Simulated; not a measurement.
In doubt: one-shot GW on d or f shells is unsure, so the values of those runs are not to be relied on.

Excitons in Rb2ScCuF6 (Fm-3m).

The structure is cubic, space group Fm-3m (No. 225). Conventional cell: a = 8.666 Å, b = 8.666 Å, c = 8.666 Å, α = 90.00°, β = 90.00°, γ = 90.00°. Nearest to Rb lie 12 F at 3.07 Å. Nearest to Sc lie 6 F at 2.04 Å. Nearest to Cu lie 6 F at 2.29 Å. Nearest to F lie 1 Sc at 2.04 Å and 1 Cu at 2.29 Å and 4 Rb at 3.07 Å. Farther neighbours and most contacts between anions are not listed.

```xyz
10
Lattice="0.0000 4.3328 4.3328 4.3328 0.0000 4.3328 4.3328 4.3328 0.0000" Properties=species:S:1:pos:R:3 pbc="T T T"
Rb    6.4992    6.4992    6.4992
Rb    2.1664    2.1664    2.1664
Sc    0.0000    0.0000    0.0000
Cu    4.3328    4.3328    4.3328
F     2.0439    4.3328    4.3328
F     4.3328    4.3328    2.0439
F     6.6217    4.3328    4.3328
F     4.3328    2.0439    4.3328
F     4.3328    6.6217    4.3328
F     4.3328    4.3328    6.6217
```

The cell and positions are those that the Materials Project relaxed with its own functionals (PBE, PBE+U or r2SCAN), kept fixed.

A Bethe-Salpeter run (PBE orbitals; 4×4×4 mesh, bands v11 to c7, scissors 2.198 eV, screening to 150 eV, broadening 0.15 eV) has a direct gap of 3.80 eV among its transition levels and RPA ε∞ of 2.56.

**Question.** How strongly is the lowest exciton bound, is it bright, and where is the triplet?

The lowest singlet lies at 1.516 eV, 2.279 eV below the direct gap of 3.795 eV; all 12 listed states are dark or nearly so. The lowest triplet lies 375 meV below the lowest singlet, which need not be its partner. Averaged over the axes and within the window, the tallest peak of ε₂ lies at 9.7 eV without the electron-hole interaction and at 7.8 eV with it (not always the same feature), and its height goes from 2.4 to 2.2; the share of the area under ε₂ that lies below the direct gap goes from 1 % (broadening alone) to 13 %. One cell of this mesh carries a screened Coulomb term of about 0.73 eV (Madelung constant of a cube times e² over ε∞ and the supercell's size), and the binding is 3.1 times that, so the term does not set it; only a second mesh can show it settled.

Limits: static screening, a rigid shift from a G0W0 run not at the basis limit; d shell near the gap, gap tends to lie low; no spin-orbit coupling.

Cost of the run (G0W0 and BSE, PBE, Rb2ScCuF6, 10 atoms, k-mesh 4×4×4, cutoff 420 eV, 264 empty bands, screening cutoff 150 eV, plasmon pole): 24 s of wall time on 1 × NVIDIA H100 80GB HBM3 (shared by up to 6 runs) with 2 threads of AMD EPYC 7R13 (Zen 3), shared host.

[Paths, hosts, dates, memory and timing lines, banners, echoed tables and standing remarks are left out of the program output.]

[Logs are printed without paths, hosts, clocks, repeated set-up lines and the standing remarks that a program may print on its own settings, such as how far it seeks lower states.]

[Runs of the session that timed out or met a known fault of the program may be left out.]

[Cells called generated may have been cut or substituted from an entry of the Crystallography Open Database or the Materials Project.]

[Hosts, paths, dates, database ids (printed as entryN), source tags and the programs' standing remarks are cut or masked in the printed files.]
